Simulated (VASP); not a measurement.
# Sn2TeS: structure and properties in VASP

What structure does Sn2TeS take at this level, and what are its properties? The steps: rough relaxation of the start cell, full relaxation (rev-vdW-DF2), second relaxation, density, ELF and potential (rev-vdW-DF2), bands along the symmetry lines (rev-vdW-DF2), density of states (rev-vdW-DF2) and elastic constants (rev-vdW-DF2). The cell is invented: it takes the structure of COD entry 1537798, SnS (space group 225 there), with some of its atoms replaced by other elements, volume scaled by an estimate. It may not be a known or stable phase. The atoms of the start are displaced at random from the sites of a P4/mmm cell.

Main program and level: VASP 6.6.1; rev-vdW-DF2; plane waves and PAW (Te, Sn_d, S); invented cell.

## (1) Starting point

Before any relaxation, the start is as follows. It takes space group P1 (No. 1, triclinic). The conventional cell has a = 4.236 Å, b = 4.236 Å, c = 5.991 Å, α = 90.00°, β = 90.00°, γ = 90.00°. Nearest to Te lie 6 Sn at 2.97 to 3.03 Å. Nearest to Sn lie 2 Te at 2.97 to 3.03 Å and 4 S at 2.98 to 3.01 Å. Sn has 4 Te at 2.97 to 3.02 Å and 2 S at 2.97 to 3.02 Å nearest. Nearest to S lie 6 Sn at 2.97 to 3.02 Å. It derives from SnS. it takes the structure of COD entry 1537798, SnS (space group 225 there), with some of its atoms replaced by other elements, volume scaled by an estimate. Farther neighbours and most contacts between anions are not listed.

## (2) Rough relaxation of the start cell

The start is only an estimate, so a cheap relaxation brings it near a minimum before any careful run. rev-vdW-DF2 revises the exchange of vdW-DF2 for solids. LUSE_VDW switches on a nonlocal correlation term for dispersion.

INCAR

```
SYSTEM = Sn2TeS
PREC = Normal
ENCUT = 400
EDIFF = 1E-05
NELM = 60
ISMEAR = -1
SIGMA = 0.05
LREAL = .FALSE.
ALGO = Fast
GGA = MK
AGGAC = 0
LUSE_VDW = .TRUE.
PARAM1 = 0.1234
PARAM2 = 0.711357
ZAB_VDW = -1.8867
LASPH = .TRUE.
NBANDS = 26
LORBIT = 11
LWAVE = .FALSE.
LCHARG = .FALSE.
KPAR = 2
IBRION = 2
NSW = 40
ISIF = 3
EDIFFG = -0.04
```

POSCAR

```
Sn2TeS
1.0
    4.2359270000      0.0000000000      0.0000000000
    0.0000000000      4.2359270000      0.0000000000
    0.0000000000      0.0000000000      5.9905060000
Te Sn S
1 2 1
Direct
    0.4950610000      0.4991230000      0.4959660000
    0.5023470000      0.4990960000      0.0009870000
    0.0029690000      0.0004810000      0.5016530000
    0.0042310000      0.0008880000     -0.0019920000
```

KPOINTS

```
Automatic mesh
0
Gamma
4 4 3
0 0 0
```

PAW data sets: Te, Sn_d and S (PBE family, release 64).

Run with:

```bash
> mpirun -np 2 vasp_std
```

What it wrote:

```text
[banner, memory and clock lines left out]
running    2 mpi-ranks, on    1 nodes
[...]
|                                                                             |
|               ----> ADVICE to this user running VASP <----                  |
|                                                                             |
|     You have switched on vdW-DFT.                                           |
|     This routine was written and supplied by Jiri Klimes. We recommend      |
|     that you carefully read and cite the following publications:            |
|       J. Klimes, D.R. Bowler, A. Michelides                                 |
|          J. Phys.: Cond Matt. 22 022201 (2010)                              |
|       J. Klimes, D.R. Bowler, A. Michelides                                 |
|          Phys. Rev. B. 83, 195131 (2011)                                    |
|     and references therein.                                                 |
|                                                                             |

|                                                                             |
|               ----> ADVICE to this user running VASP <----                  |
|                                                                             |
|     You enforced a specific xc type in the INCAR file but a different       |
|     [... a line on the potential file left out ...]
|     I HOPE YOU KNOW WHAT YOU ARE DOING!                                     |
|                                                                             |

 LDA part: xc-table for (Slater+PW92), standard interpolation
 POSCAR, INCAR and KPOINTS ok, starting setup
[...]
entering main loop
       N       E                     dE             d eps       ncg     rms          rms(c)
DAV:   1     0.319286047446E+03    0.31929E+03   -0.16725E+04  1364   0.166E+03
DAV:   2     0.317049921912E+02   -0.28758E+03   -0.28193E+03  1400   0.418E+02
DAV:   3    -0.606961669638E+01   -0.37775E+02   -0.36931E+02  1676   0.143E+02
DAV:   4    -0.784720043204E+01   -0.17776E+01   -0.17393E+01  1560   0.315E+01
[...]
RMM:  11    -0.747752181513E+01   -0.59401E-04   -0.23626E-04  1424   0.834E-02    0.585E-02
RMM:  12    -0.747751583737E+01    0.59778E-05   -0.11346E-04  1217   0.596E-02    0.244E-02
RMM:  13    -0.747751601726E+01   -0.17989E-06   -0.17519E-05   999   0.317E-02
   1 F= -.74775160E+01 E0= -.74743758E+01  d E =-.747752E+01
[... from here on, the cycles between the ionic steps are left out ...]
   2 F= -.75532720E+01 E0= -.75515158E+01  d E =-.757560E-01
   4 F= -.75599946E+01 E0= -.75580108E+01  d E =-.126670E-02
   7 F= -.75625589E+01 E0= -.75605198E+01  d E =-.244651E-02
  10 F= -.75634361E+01 E0= -.75614525E+01  d E =-.325495E-03
  13 F= -.75672809E+01 E0= -.75658910E+01  d E =-.417027E-02
  16 F= -.75689225E+01 E0= -.75679385E+01  d E =-.567519E-03
  19 F= -.75791191E+01 E0= -.75786577E+01  d E =-.107641E-01
  22 F= -.75858680E+01 E0= -.75854945E+01  d E =-.589815E-02
  25 F= -.75998542E+01 E0= -.75995826E+01  d E =-.198844E-01
  28 F= -.76367086E+01 E0= -.76361342E+01  d E =-.368543E-01
  31 F= -.76487319E+01 E0= -.76483507E+01  d E =-.953936E-02
  34 F= -.76586171E+01 E0= -.76578365E+01  d E =-.982255E-02
  37 F= -.76628333E+01 E0= -.76618884E+01  d E =-.394858E-02
  39 F= -.76660151E+01 E0= -.76648420E+01  d E =-.261888E-02
  40 F= -.76677815E+01 E0= -.76663816E+01  d E =-.438532E-02
[...]
opt :   5.9448  next Energy=    -7.666342 (dE=-0.295E-02)
```

Run time: 9.3 min. Hardware: 2 MPI ranks of Intel Xeon 6975P-C (Granite Rapids), shared host; peak memory 0.63 GiB.

Lines that name or quote the potential files are left out of all logs, and their timing lines are given in words.

From OUTCAR (step 2):

```text
 k-point     1 :       0.0000    0.0000    0.0000
  band No.  band energies     occupation
    ...
     16       2.4357      2.00000
     17       2.4715      2.00000
     18       3.7597      2.00000
     19       3.8852      2.00000
     20       3.9097      2.00000
     21       8.6082      0.00000
     22       9.4680      0.00000
     23       9.5100      0.00000
     24       9.7910      0.00000
     25      10.6905      0.00000
    ...

Total vdW correction in eV:      6.6405570

  Total       -0.0452595      0.0103653     -0.2165058     -0.0671540     -0.0016311      0.0124286
  in kB       -0.6182944      0.1416018     -2.9577038     -0.9173970     -0.0222823      0.1697888
  external PRESSURE =      -1.1447988 kB  Pullay stress =       0.0000000 kB

 POSITION                                       TOTAL-FORCE (eV/Angst)
 -----------------------------------------------------------------------------------
      2.19996      2.14701      3.00484         0.016971      0.007232     -0.011885
      2.21995      1.98473      6.14260         0.024646     -0.075606      0.003824
      0.05360     -0.04500      3.40327        -0.039486     -0.016548      0.096199
      4.33028      0.01498      6.06885        -0.002131      0.084923     -0.088138
 -----------------------------------------------------------------------------------
    total drift:                                0.001975      0.006284      0.003224

  FREE ENERGIE OF THE ION-ELECTRON SYSTEM (eV)
  ---------------------------------------------------
  free  energy   TOTEN  =        -7.6677815220 eV

  energy  without entropy=       -7.6649815913  energy(sigma->0) =       -7.66638156

Total vdW correction in eV:      6.6405656

[... 19 further parts left out ...]
[key lines of the parts left out:]
E-fermi :   6.2192
```

The relaxation used up its NSW steps before forces and stress met EDIFFG.

The next step goes on from the cell that it reached.

(Continued in part 2 of 6.)

[Lines on the potential files, build, host, timing and source positions are cut from VASP's logs without a mark.]

[Logs are printed without paths, hosts, clocks, repeated set-up lines and the standing remarks that a program may print on its own settings, such as how far it seeks lower states.]

[Hosts, paths, dates, database ids (printed as entryN), source tags and the programs' standing remarks are cut or masked in the printed files.]

[A measured line is paired with the nearest computed mode of its activity, which favours agreement.]

[In band tables of VASP the shares of atoms and orbitals are scaled to a sum of 1 inside the atoms' spheres.]
